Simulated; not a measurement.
# What SiSn2 (model cell, started as antifluorite) distorts into, part 2 of 2

Aim: this structure of SiSn2 (model cell, started as antifluorite) is to be tested for unstable modes, and one is followed downhill.

DFT PBE, scalar-relativistic, plane waves, PAW.

So far, highest frequency on the path or at a solved wavevector (cm⁻¹): step 2 (the dispersion) 178. Also lowest frequency on the path (cm⁻¹): step 2 -17.4.

The structure was built from a prototype and need not be the compound's stable phase.

### Step 4. The mode frozen in, largest atomic shift 0.14 Å

The atoms are moved along the unstable eigenvector, the largest shift by 0.14 Å, with the cell fixed.

Input file input.yaml:

```yaml
crystal:
  lattice:
    - [0.0, 3.4108900824, 3.4108900824]
    - [-6.8217801649, 0.0, 0.0]
    - [0.0, -6.8217801649, 6.8217801649]
  atoms:
    - { symbol: Si, position: [0.0, 0.0205225024, 0.0] }
    - { symbol: Si, position: [0.0, -0.0205225024, 0.5] }
    - { symbol: Si, position: [0.5, 0.4794774976, 0.25] }
    - { symbol: Si, position: [0.5, 0.5205225024, 0.75] }
    - { symbol: Sn, position: [0.5, 0.7607777934, 0.0079607259] }
    - { symbol: Sn, position: [0.5, 0.7392222066, 0.4920392741] }
    - { symbol: Sn, position: [0.0, 0.2392222066, 0.2579607259] }
    - { symbol: Sn, position: [0.0, 0.2607777934, 0.7420392741] }
    - { symbol: Sn, position: [0.5, 0.2607777934, -0.0079607259] }
    - { symbol: Sn, position: [0.5, 0.2392222066, 0.5079607259] }
    - { symbol: Sn, position: [0.0, 0.7392222066, 0.2420392741] }
    - { symbol: Sn, position: [0.0, 0.7607777934, 0.7579607259] }
kpoints:
  mp_grid: { grid: [8, 6, 4] }
hamiltonian:
  xc: pbe
scf:
  occupations: { method: methfessel_paxton, width: 0.2 }
output:
  forces: true
  stress: true
  eigenvalues: true
```

Run with:

```bash
dft run input.yaml --threads 4 --pin off --max-ram 7168MiB --backend cpu --events-out ev --progress --plain --runs-dir out
```

Numbers of over 12 decimals in the logs are rounded to 6 here.

Log:

```text
[...]
Crystal: 12 atoms, lattice volume = 317.463 Å³
Basis set: ecut = 420 eV, 6151 PW (Γ), exchange–correlation on 72×96×144 points (8 copies of the dense FFT grid, shifted against one another)
Bands: 77, of which v1, the nominal top of the filled ones, is band 64 counted from 1 (63 counted from 0)
Symmetry: 8 space group operations
[...]
k-points: 60 of 192
[...]
k-point 0: bands = [... 60 lower, 7.7318, 7.7414, 7.8302, 7.8567, 7.8771, 8.4844, 8.5407, 9.4966, ... 9 higher]
  k-point 1: bands = [... 60 lower, 7.7633, 7.8152, 7.8410, 8.0995, 8.7522, 8.9103, 8.9360, 9.3527, ... 9 higher]
  k-point 2: bands = [... 60 lower, 7.4557, 7.4557, 8.1898, 8.1898, 9.2684, 9.2684, 9.9498, 9.9498, ... 9 higher]
  k-point 59: bands = [... 60 lower, 7.9776, 7.9776, 7.9776, 7.9776, 10.3568, 10.3568, 10.3568, 10.3568, ... 9 higher]
[key lines of the parts left out:]
SCF converged after 6 iterations
Free energy (F): -50733.300972 eV
Fermi energy:    8.903782 eV
P = ⅓ Tr σ = -0.0751 GPa (-0.751 kbar)
```

Wall time 17 s (4 threads of Arm Neoverse V2, shared host); peak memory 1.5 GiB; 68 s of CPU time.

Numbers from this step:

```
pressure                         : -0.07511 GPa
energy from the undistorted cell : -0.553 meV/atom
```

The energy, extrapolated to zero smearing, is -0.55 meV/atom against the undistorted cell.

The run ends at a pressure of -0.08 GPa, with forces up to 0.036 eV/Å.

### Step 5. Energy along the mode, all amplitudes (two of the runs are shown above)

An imaginary frequency means negative curvature, so the energy should fall and then rise again as anharmonic terms take over.

Numbers from this step:

- depth at the lowest point sampled: 0.553 meV/atom
- largest atomic shift at that point: 0.14 Å

Energy from the parent against largest atomic shift:

| largest atomic shift (Å) | energy from the parent (meV/atom) |
| --- | --- |
| 0.000 | 0 |
| 0.040 | -0.09 |
| 0.080 | -0.298 |
| 0.140 | -0.553 |
| 0.220 | -0.281 |
| 0.320 | 1.61 |
| 0.450 | 7.18 |

Displacement at unit largest shift by atom:

| atom | x (Å) | y (Å) | z (Å) | size |
| --- | --- | --- | --- | --- |
| Si1 | -1.00 | 0.00 | 0.00 | 1.00 |
| Si2 | 1.00 | 0.00 | 0.00 | 1.00 |
| Si3 | 1.00 | 0.00 | 0.00 | 1.00 |
| Si4 | -1.00 | 0.00 | 0.00 | 1.00 |
| Sn5 | -0.53 | -0.39 | 0.39 | 0.76 |
| Sn6 | 0.53 | 0.39 | -0.39 | 0.76 |
| Sn7 | 0.53 | -0.39 | 0.39 | 0.76 |
| Sn8 | -0.53 | 0.39 | -0.39 | 0.76 |
| Sn9 | -0.53 | 0.39 | -0.39 | 0.76 |
| Sn10 | 0.53 | -0.39 | 0.39 | 0.76 |
| Sn11 | 0.53 | 0.39 | -0.39 | 0.76 |
| Sn12 | -0.53 | -0.39 | 0.39 | 0.76 |

The lowest of the steps tried is at 0.14 Å, 0.553 meV/atom below the parent; the bottom of the well need not coincide with a step.

### Step 6. Relaxing from the distorted cell

Starting from the lowest point found, all atoms and the cell are let go, so that strain and other modes of the same symmetry can join in.

Changes to input.yaml since step 4:

```diff
@@ -28 +28,6 @@
   eigenvalues: true
+relax:
+  adjacent_minimum: "off"
+  f_tol: 0.002
+  max_steps: 120
+  cell: { stress_tol: 0.03 }
```

Log:

```text
[...]
Crystal: 12 atoms, lattice volume = 317.463 Å³
Basis set: ecut = 420 eV, 6151 PW (Γ), exchange–correlation on 72×96×144 points (8 copies of the dense FFT grid, shifted against one another)
Bands: 77, of which v1, the nominal top of the filled ones, is band 64 counted from 1 (63 counted from 0)
Symmetry: 8 space group operations
[...]
k-points: 60 of 192
[...]
SCF iter   1: F=—  HF=-50733.304982 eV  |F-HF|=—  |Δ(HF+E_count)|=         —  Δρ=1.42e-3  dr2=6.94e-3  ethr=1.77e-3  ⟨swp⟩=6.3  Hψ=17633  notcnv=0
[...]
SCF iter   6: F=-50733.300972 eV  HF=-50733.300972 eV  |F-HF|=3.03e-9  |Δ(HF+E_count)|=   1.55e-6  S|Δr|=    0.00e0  Δρ=3.39e-6  dr2=3.96e-8  ethr=7.81e-11  ⟨swp⟩=9.8  Hψ=24392  notcnv=0
SCF 1 converged in 6 iterations: F = -50733.300972 eV  dr2 = 3.96e-8
[...]
relax step   1: F+E_penalty+E_count = -50733.30097159 eV  Δ(F+E_penalty+E_count) = +0.000e0 eV  max|allowed force component| = 2.449e-2 eV/Å  Δτ_max = 0.0000 Å  P = -0.075 GPa  Ω = 317.463 Å³  (6 SCF iters, dr2 threshold 1.00e-7 eV, accepted)
Crystal: 12 atoms, lattice volume = 316.751 Å³
Basis set: ecut = 420 eV, 6143 PW (Γ), exchange–correlation on 72×96×144 points (8 copies of the dense FFT grid, shifted against one another)
[...]
SCF iter   6: F=-50733.302972 eV  HF=-50733.302972 eV  |F-HF|=9.24e-10  |Δ(HF+E_count)|=   4.67e-8  S|Δr|=    0.00e0  Δρ=6.29e-7  dr2=1.56e-9  ethr=3.26e-11  ⟨swp⟩=7.3  Hψ=18099  notcnv=0
SCF 2 converged in 6 iterations: F = -50733.302972 eV  dr2 = 1.56e-9
relax step   2: F+E_penalty+E_count = -50733.30297185 eV  Δ(F+E_penalty+E_count) = -2.000e-3 eV  max|allowed force component| = 1.611e-2 eV/Å  Δτ_max = 0.0111 Å  P = +0.029 GPa  Ω = 316.751 Å³  energy of the carried Pulay correction = +1.286e-4 eV  (6 SCF iters, dr2 threshold 4.17e-8 eV, accepted)
Crystal: 12 atoms, lattice volume = 316.802 Å³
[...]
SCF iter   6: F=-50733.304616 eV  HF=-50733.304616 eV  |F-HF|=2.07e-9  |Δ(HF+E_count)|=   1.33e-7  S|Δr|=    0.00e0  Δρ=9.95e-7  dr2=3.57e-9  ethr=1.27e-11  ⟨swp⟩=6.2  Hψ=24627  notcnv=0
SCF 3 converged in 6 iterations: F = -50733.304616 eV  dr2 = 3.57e-9
[...]
relax step   3: F+E_penalty+E_count = -50733.30461572 eV  Δ(F+E_penalty+E_count) = -1.644e-3 eV  max|allowed force component| = 1.702e-2 eV/Å  Δτ_max = 0.0216 Å  P = +0.023 GPa  Ω = 316.802 Å³  energy of the carried Pulay correction = +1.195e-4 eV  (6 SCF iters, dr2 threshold 1.62e-8 eV, accepted)
[... from here on, the SCF cycles and remarks between the steps are left out ...]
relax step   4: F+E_penalty+E_count = -50733.30728026 eV  Δ(F+E_penalty+E_count) = -2.665e-3 eV  max|allowed force component| = 1.369e-2 eV/Å  Δτ_max = 0.0386 Å  P = -0.019 GPa  Ω = 317.005 Å³  energy of the carried Pulay correction = +8.268e-5 eV  (6 SCF iters, dr2 threshold 1.81e-8 eV, accepted)
relax step   5: F+E_penalty+E_count = -50733.32940797 eV  Δ(F+E_penalty+E_count) = -2.213e-2 eV  max|allowed force component| = 4.065e-2 eV/Å  Δτ_max = 0.1935 Å  P = -0.057 GPa  Ω = 316.464 Å³  energy of the carried Pulay correction = +1.806e-4 eV  (8 SCF iters, dr2 threshold 1.17e-8 eV, accepted)
relax step   6: F+E_penalty+E_count = -50733.38073615 eV  Δ(F+E_penalty+E_count) = -5.133e-2 eV  max|allowed force component| = 7.572e-2 eV/Å  Δτ_max = 0.1952 Å  P = -0.034 GPa  Ω = 315.150 Å³  energy of the carried Pulay correction = +4.191e-4 eV  (8 SCF iters, dr2 threshold 1.03e-7 eV, accepted)
relax step   7: F+E_penalty+E_count = -50733.45998090 eV  Δ(F+E_penalty+E_count) = -7.924e-2 eV  max|allowed force component| = 7.876e-2 eV/Å  Δτ_max = 0.1990 Å  P = -0.109 GPa  Ω = 313.276 Å³  energy of the carried Pulay correction = +7.607e-4 eV  (7 SCF iters, dr2 threshold 3.58e-7 eV, accepted)
relax step   8: F+E_penalty+E_count = -50733.51608031 eV  Δ(F+E_penalty+E_count) = -5.610e-2 eV  max|allowed force component| = 1.848e-1 eV/Å  Δτ_max = 0.1925 Å  P = +0.457 GPa  Ω = 308.922 Å³  energy of the carried Pulay correction = +1.563e-3 eV  (7 SCF iters, dr2 threshold 5.59e-7 eV, accepted)
relax step   9: F+E_penalty+E_count = -50733.68516365 eV  Δ(F+E_penalty+E_count) = -1.691e-1 eV  max|allowed force component| = 1.510e-1 eV/Å  Δτ_max = 0.1949 Å  P = +0.054 GPa  Ω = 308.594 Å³  energy of the carried Pulay correction = +1.624e-3 eV  (7 SCF iters, dr2 threshold 1.20e-6 eV, accepted)
relax step  10: F+E_penalty+E_count = -50733.85275747 eV  Δ(F+E_penalty+E_count) = -1.676e-1 eV  max|allowed force component| = 1.047e-1 eV/Å  Δτ_max = 0.1004 Å  P = +0.137 GPa  Ω = 306.169 Å³  energy of the carried Pulay correction = +2.076e-3 eV  (6 SCF iters, dr2 threshold 1.20e-6 eV, accepted)
relax step  11: F+E_penalty+E_count = -50733.79860133 eV  Δ(F+E_penalty+E_count) = +5.416e-2 eV  max|allowed force component| = 2.409e-1 eV/Å  Δτ_max = 0.1361 Å  P = +0.419 GPa  Ω = 307.234 Å³  energy of the carried Pulay correction = +1.876e-3 eV  (6 SCF iters, dr2 threshold 1.20e-6 eV, rejected (line search))
relax step  12: F+E_penalty+E_count = -50733.90967338 eV  Δ(F+E_penalty+E_count) = -5.692e-2 eV  max|allowed force component| = 4.685e-2 eV/Å  Δτ_max = 0.0949 Å  P = -0.199 GPa  Ω = 309.971 Å³  energy of the carried Pulay correction = +1.368e-3 eV  (11 SCF iters, accepted)
relax step  13: F+E_penalty+E_count = -50733.91230919 eV  Δ(F+E_penalty+E_count) = -2.636e-3 eV  max|allowed force component| = 8.130e-2 eV/Å  Δτ_max = 0.0576 Å  P = -0.337 GPa  Ω = 308.598 Å³  energy of the carried Pulay correction = +1.623e-3 eV  (6 SCF iters, dr2 threshold 1.20e-6 eV, accepted)
relax step  14: F+E_penalty+E_count = -50733.92927444 eV  Δ(F+E_penalty+E_count) = -1.697e-2 eV  max|allowed force component| = 8.631e-3 eV/Å  Δτ_max = 0.0256 Å  P = +0.061 GPa  Ω = 307.224 Å³  energy of the carried Pulay correction = +1.878e-3 eV  (5 SCF iters, dr2 threshold 1.20e-6 eV, accepted)
relax step  15: F+E_penalty+E_count = -50733.92954479 eV  Δ(F+E_penalty+E_count) = -2.703e-4 eV  max|allowed force component| = 3.119e-3 eV/Å  Δτ_max = 0.0042 Å  P = -0.006 GPa  Ω = 307.492 Å³  energy of the carried Pulay correction = +1.828e-3 eV  (5 SCF iters, dr2 threshold 3.40e-8 eV, accepted)
relax step  16: F+E_penalty+E_count = -50733.92961293 eV  Δ(F+E_penalty+E_count) = -6.814e-5 eV  max|allowed force component| = 1.251e-3 eV/Å  Δτ_max = 0.0012 Å  P = -0.002 GPa  Ω = 307.438 Å³  energy of the carried Pulay correction = +1.839e-3 eV  (5 SCF iters, dr2 threshold 3.59e-9 eV, accepted)
Basis set: ecut = 420 eV, 5991 PW (Γ), exchange–correlation on 60×100×144 points (8 copies of the dense FFT grid, shifted against one another)
[...]
SCF iter   6: F=-50733.933238 eV  HF=-50733.933238 eV  |F-HF|=7.28e-12  |Δ(HF+E_count)|=  7.28e-12  S|Δr|=    0.00e0  Δρ=4.85e-8  dr2=1.29e-11  ethr=1.00e-12  ⟨swp⟩=7.2  Hψ=17498  notcnv=0
SCF 17 converged in 6 iterations: F = -50733.933238 eV  dr2 = 1.29e-11
relax step  17: F+E_penalty+E_count = -50733.93323819 eV  Δ(F+E_penalty+E_count) = -3.625e-3 eV  max|allowed force component| = 1.419e-3 eV/Å  Δτ_max = 0.0000 Å  P = -0.001 GPa  Ω = 307.438 Å³  stress off target by 2.33e-2 GPa  SCF on the basis re-selected at this cell (its energy is not comparable with the rows above)  (6 SCF iters)
basis re-selected at this cell: Δ(F+E_penalty+E_count) = -3.625e-3 eV, ΔP = +0.001 GPa vs the last step (what re-selecting the basis moved, of the pressure what is left beyond the Pulay correction that the steps carried, after the strain that the cell walked since its last selection, with what the two solves' SCF thresholds leave and, on support functions, any second-order correction that the steps lacked; it is no measure of the basis error at this ecutwfc). The dense FFT grid was sized anew with the basis: this SCF ran on 30×50×72 points, the steps before it on 36×48×72, so part of this shift can come from that change (see relax.cell in the input reference). [rest of the remark cut]
SCF converged after 6 iterations
[...]
Free energy (F): -50733.933238 eV
[...]
Internal energy: -50733.937420 eV  (E = F + TS)
E sigma→0 (E₀):  -50733.934284 eV
Entropy (-TS):   0.004182 eV (0.348 meV/atom)
Fermi energy:    9.354570 eV
Step filling:    the computed levels leave a gap of 0.0000 eV = 0.0 smearing widths at the electron count; against every level under it full and every level over it empty, smearing changes F+E_penalty+E_count by +1.508 meV and its σ→0 estimate by +0.462 meV
[...]
--- Forces (eV/Å), atoms counted from 1 ---
  atom   1  Si     0.00054835     0.00018393    -0.00018393
  atom   2  Si    -0.00054835     0.00018393    -0.00018393
  atom   3  Si    -0.00054835    -0.00018393     0.00018393
  atom   4  Si     0.00054835    -0.00018393     0.00018393
  atom   5  Sn     0.00053340     0.00017739    -0.00017739
  atom   6  Sn     0.00141918     0.00020296    -0.00020296
  atom   7  Sn     0.00141918    -0.00020296     0.00020296
  atom   8  Sn     0.00053340    -0.00017739     0.00017739
  atom   9  Sn    -0.00141918     0.00020296    -0.00020296
  atom  10  Sn    -0.00053340     0.00017739    -0.00017739
  atom  11  Sn    -0.00053340    -0.00017739     0.00017739
  atom  12  Sn    -0.00141918    -0.00020296     0.00020296
  max |Σ_I F_I| component: 6.07e-18 eV/Å
--- Stress (GPa, compression-positive) ---
        0.019207      -0.000000      -0.000000
       -0.000000      -0.011606      -0.011719
       -0.000000      -0.011719      -0.011606
  P = ⅓ Tr σ = -0.0013 GPa (-0.013 kbar)
--- Band table (eV; the first three rows and the last of 60) ---
  k-point 0: bands = [... 60 lower, 8.8666, 9.0377, 9.4301, 9.5191, 9.8380, 10.1545, 10.4256, 10.8301, ... 9 higher]
  k-point 1: bands = [... 60 lower, 8.9267, 8.9441, 9.3394, 9.5255, 9.8192, 10.1959, 10.2844, 10.3608, ... 9 higher]
  k-point 2: bands = [... 60 lower, 9.0507, 9.0507, 9.6207, 9.6207, 9.7567, 9.7567, 10.0356, 10.0356, ... 9 higher]
  k-point 59: bands = [... 60 lower, 7.8611, 7.8611, 7.8611, 7.8611, 9.6330, 9.6330, 9.6330, 9.6330, ... 9 higher]
--- Relaxed structure (16 steps of the walk, 15 accepted, 1 SCFs on fresh bases) ---
  F+E_penalty+E_count = -50733.93323819 eV   max|allowed force component| = 1.419e-3 eV/Å   (the final SCF, on the basis selected at the relaxed cell)
  cell:  # Å, volume = 307.4376 Å³
    - [0, 2.895748, 2.895748]
    - [-7.254510, 0, 0]
    - [0, -7.317425, 7.317425]
  atoms:
    - { symbol: Si, position: [0.0, 0.126423, -0.047960] }
    - { symbol: Si, position: [0.0, -0.126423, 0.452040] }
    - { symbol: Si, position: [0.5, 0.373577, 0.297960] }
    - { symbol: Si, position: [0.500000, 0.626423, 0.797960] }
    - { symbol: Sn, position: [0.5, 0.859559, 0.023236] }
    - { symbol: Sn, position: [0.500000, 0.624954, 0.509765] }
    - { symbol: Sn, position: [0.0, 0.124954, 0.240235] }
    - { symbol: Sn, position: [0.0, 0.359559, 0.726764] }
    - { symbol: Sn, position: [0.5, 0.375046, 0.00976483] }
    - { symbol: Sn, position: [0.500000, 0.140441, 0.523236] }
    - { symbol: Sn, position: [0.0, 0.640441, 0.226764] }
    - { symbol: Sn, position: [0.0, 0.875046, 0.740235] }
```

It took 6.5 min on 4 threads; peak memory 1.5 GiB.

Relaxation path:

```csv
step,energy less that of the first step (eV),largest force component (eV/Å),pressure (GPa),volume (Å³)
1,0.0000,0.0245,-0.08,317.46
2,-0.0020,0.0161,0.03,316.75
3,-0.0036,0.0170,0.02,316.80
4,-0.0063,0.0137,-0.02,317.01
5,-0.0284,0.0406,-0.06,316.46
6,-0.0798,0.0757,-0.03,315.15
7,-0.1590,0.0788,-0.11,313.28
8,-0.2151,0.1848,0.46,308.92
9,-0.3842,0.1510,0.05,308.59
10,-0.5518,0.1047,0.14,306.17
11,-0.4976,0.2409,0.42,307.23
12,-0.6087,0.0469,-0.20,309.97
13,-0.6113,0.0813,-0.34,308.60
14,-0.6283,0.0086,0.06,307.22
15,-0.6286,0.0031,-0.01,307.49
16,-0.6286,0.0013,0.00,307.44
17*,-0.6323,0.0014,0.00,307.44
```

Relaxation steps marked * repeat the geometry before them on a plane-wave basis chosen anew for their cell, so energy and pressure can jump there. Relaxation step 11 was tried and not accepted.

The run keeps the 8 symmetry operations that it works with, so distortions that break them were not tested.

```
     cell as run  before   after   change
           a (Å)   4.824   4.095  -15.1 %
           b (Å)   6.822   7.255   +6.3 %
           c (Å)   9.647  10.348   +7.3 %
volume (Å³/atom)   26.46   25.62   -3.2 %
```

The atoms that moved most (Å, as changes of fractional coordinates times the final cell):

```
atom      dx      dy      dz  length
 Si1  -0.768   0.351  -0.351   0.915
 Si4  -0.768  -0.351   0.351   0.915
 Si3   0.768  -0.351   0.351   0.915
 Si2   0.768   0.351  -0.351   0.915
Sn12  -0.829   0.130  -0.130   0.849
 Sn6   0.829  -0.130   0.130   0.849
 Sn7   0.829   0.130  -0.130   0.849
 Sn9  -0.829  -0.130   0.130   0.849
```

Final coordinates:

```
Si Sn
1.0
     0.00000    2.89575    2.89575
    -7.25451    0.00000    0.00000
     0.00000   -7.31742    7.31742
Si Sn
4 8
Direct
  0.00000 0.12642 0.95204
  0.00000 0.87358 0.45204
  0.50000 0.37358 0.29796
  0.50000 0.62642 0.79796
  0.50000 0.85956 0.02324
  0.50000 0.62495 0.50976
  0.00000 0.12495 0.24024
  0.00000 0.35956 0.72676
  0.50000 0.37505 0.00976
  0.50000 0.14044 0.52324
  0.00000 0.64044 0.22676
  0.00000 0.87505 0.74024
```

Numbers from this step:

| Property | Result |
| --- | --- |
| pressure | -0.001335 GPa |
| volume per atom | 25.62 Å³ |

The distorted start has space group Pnma; the relaxation ends in Pnma.

### Step 7. What came out

* unstable mode of the parent: q = (0, 0.25, -0.25), 18i cm⁻¹
* depth at the lowest point sampled: 0.553 meV/atom
* largest atomic shift at that point: 0.14 Å
* space group reached (within 0.01 Å): Pnma
* energy gained over the parent (first relaxation, on the mesh of the frozen mode): 53.3 meV/atom
* volume per atom, phase reached: 25.6 Å³

**Reading.** Along this mode the structure falls into Pnma, 53.3 meV/atom below the parent. At the parent's cell the well is 0.553 meV/atom deep on the steps tried, with its lowest point at a shift of 0.14 Å. Relaxing atoms and cell changes the gain by +52.72 meV/atom against the lowest step (energies at zero smearing). Most of the total comes from this relaxation. The modes of the phase reached were not computed on this path. How so shallow a well moves with the k mesh was not tested. Of the 3 patterns followed to their end from this parent, this one reaches the lowest energy. Each path keeps the symmetry of its pattern, so a lower phase may lie along a pattern not tried. With no gap, or one that is small against the smearing, the frequencies hang on the k mesh and the smearing, most of all near Kohn anomalies. Spin-orbit coupling is left out, which can matter for the heavy elements here. The starting cell was built on a prototype and not taken from a measurement, so the phase need not exist.

[Logs are printed without paths, hosts, clocks, repeated set-up lines and the standing remarks that a program may print on its own settings, such as how far it seeks lower states.]

[Hosts, paths, dates, database ids (printed as entryN), source tags and the programs' standing remarks are cut or masked in the printed files.]
